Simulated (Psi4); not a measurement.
Br4Ge, charge -1, doublet, at a GFN2-xTB geometry (a state made from the parent by changing its charge; the spin is typed, not shown lowest) (a gas-phase anion, which may not be bound at this level); HF/cc-pVDZ (Psi4).

The Psi4 input:
```
memory 2 GB

molecule mol {
-1 2
  Br    2.119597   -1.334254    1.190264
  Ge    0.242614    0.095670   -0.057069
  Br   -1.086871   -1.653278   -1.237268
  Br   -1.304504    0.710286    1.799781
  Br    0.049960    2.189776   -1.700599
}

set basis cc-pvdz
set reference rohf

energy('scf')
print_variables()
```

It wrote (shortened):

```
   => Loading Basis Set <=

    Name: CC-PVDZ
    Role: ORBITAL
    Keyword: BASIS

         ---------------------------------------------------------
                                   SCF
               by Justin Turney, Rob Parrish, Andy Simmonett
                          and Daniel G. A. Smith
                             ROHF Reference
         ---------------------------------------------------------

  ==> Geometry <==

    Molecular point group: c1
    Full point group: C1

    Geometry (in Angstrom), charge = -1, multiplicity = 2:

       Center              X                  Y                   Z               Mass
    ------------   -----------------  -----------------  -----------------  -----------------
         BR           2.118496356175    -1.334687918021     1.190522747665    78.918337600000
         GE           0.241513356175     0.095236081979    -0.056810252335    73.921177761000
         BR          -1.087971643825    -1.653711918021    -1.237009252335    78.918337600000
         BR          -1.305604643825     0.709852081979     1.800039747665    78.918337600000
         BR           0.048859356175     2.189342081979    -1.700340252335    78.918337600000

  Running in c1 symmetry.

  Rotational constants: A =      0.01547  B =      0.01130  C =      0.01070 [cm^-1]
  Rotational constants: A =    463.79918  B =    338.67926  C =    320.85899 [MHz]
  Nuclear repulsion = 1859.825301818771777

  Charge       = -1
  Multiplicity = 2
  Electrons    = 173
  Nalpha       = 87
  Nbeta        = 86

  ==> Algorithm <==

  SCF Algorithm Type is DF.
  DIIS enabled.
  MOM disabled.
  Fractional occupation disabled.
  Guess Type is SAD.
  Energy threshold   = 1.00e-06
  Density threshold  = 1.00e-06
  Integral threshold = 1.00e-12

  ==> Primary Basis <==

  Basis Set: CC-PVDZ
    Blend: CC-PVDZ
    Number of shells: 55
    Number of basis functions: 135
    Number of Cartesian functions: 145
    Spherical Harmonics?: true
    Max angular momentum: 2

   => Loading Basis Set <=

    Name: (CC-PVDZ AUX)
    Role: JKFIT
    Keyword: DF_BASIS_SCF

  ==> Integral Setup <==

  SCF_SUBTYPE=INCORE selected. In-core MEM_DF algorithm will be used.
  Using in-core AOs.

  ==> MemDFJK: Density-Fitted J/K Matrices <==

    J tasked:                   Yes
    K tasked:                   Yes
    wK tasked:                   No
    Algorithm:                 Core
    Schwarz Cutoff:           1E-12
    Mask sparsity (%):       3.4129
    Fitting Condition:        1E-10

   => Auxiliary Basis Set <=

  Basis Set: (CC-PVDZ AUX)
    Blend: CC-PVDZ-JKFIT
    Number of shells: 235
    Number of basis functions: 855
    Number of Cartesian functions: 1045
    Spherical Harmonics?: true
    Max angular momentum: 3

  Minimum eigenvalue in the overlap matrix is 1.4182406024E-02.
  Reciprocal condition number of the overlap matrix is 4.9315101045E-03.
    Using symmetric orthogonalization.

  ==> Pre-Iterations <==

  SCF Guess: Superposition of Atomic Densities via on-the-fly atomic UHF (no occupation information).

   -------------------------
    Irrep   Nso     Nmo
   -------------------------
     A        135     135
   -------------------------
    Total     135     135
   -------------------------

  ==> Iterations <==

                           Total Energy        Delta E     RMS |[F,P]|

   @DF-ROHF iter SAD: -12350.38442569370818   -1.23504e+04   0.00000e+00
   @DF-ROHF iter   1: -12361.23297580443977   -1.08486e+01   6.76201e-03 DIIS
   @DF-ROHF iter   2: -12361.82960198761430   -5.96626e-01   1.84533e-03 DIIS
   @DF-ROHF iter   3: -12361.87024851544265   -4.06465e-02   3.08825e-04 DIIS
   @DF-ROHF iter   4: -12361.87255605796963   -2.30754e-03   1.08780e-04 DIIS
   @DF-ROHF iter   5: -12361.87288243855073   -3.26381e-04   2.05830e-05 DIIS
   @DF-ROHF iter   6: -12361.87290923704495   -2.67985e-05   7.70377e-06 DIIS
   @DF-ROHF iter   7: -12361.87291337794341   -4.14090e-06   2.52882e-06 DIIS
   @DF-ROHF iter   8: -12361.87291405212272   -6.74179e-07   8.22881e-07 DIIS
  Energy and wave function converged.

  ==> Post-Iterations <==

    Orbital Energies [Eh]
    ---------------------

    Doubly Occupied:

[...]
    Singly Occupied:

      87A     -0.037801

    Virtual:

[...]
    Final Occupation by Irrep:
              A
    DOCC [    86 ]
    SOCC [     1 ]
    NA   [    87 ]
    NB   [    86 ]

  @DF-ROHF Final Energy: -12361.87291405212272

   => Energetics <=

    Nuclear Repulsion Energy =           1859.8253018187717771
    One-Electron Energy =              -20963.3722733619360952
    Two-Electron Energy =                6741.6740574910418218
    Total Energy =                     -12361.8729140521227237

Computation Completed

Properties will be evaluated at   0.000000,   0.000000,   0.000000 [a0]

Properties computed using the SCF density matrix

 Multipole Moments:

 ------------------------------------------------------------------------------------
     Multipole            Electronic (a.u.)      Nuclear  (a.u.)        Total (a.u.)
 ------------------------------------------------------------------------------------

 L = 1.  Multiply by 2.5417464519 to convert [e a0] to [Debye]
 Dipole X            :          0.2317226           -0.3577114           -0.1259889
 Dipole Y            :          0.0913758           -0.1410565           -0.0496807
 Dipole Z            :         -0.0545076            0.0841431            0.0296354
 Magnitude           :                                                    0.1386349

 ------------------------------------------------------------------------------------

  Variable Map:
  ----------------------------------------------------------------------------
[...]
  Array Variable Map:
  ----------------------------------------------------------------------------
[...]
[...]
```
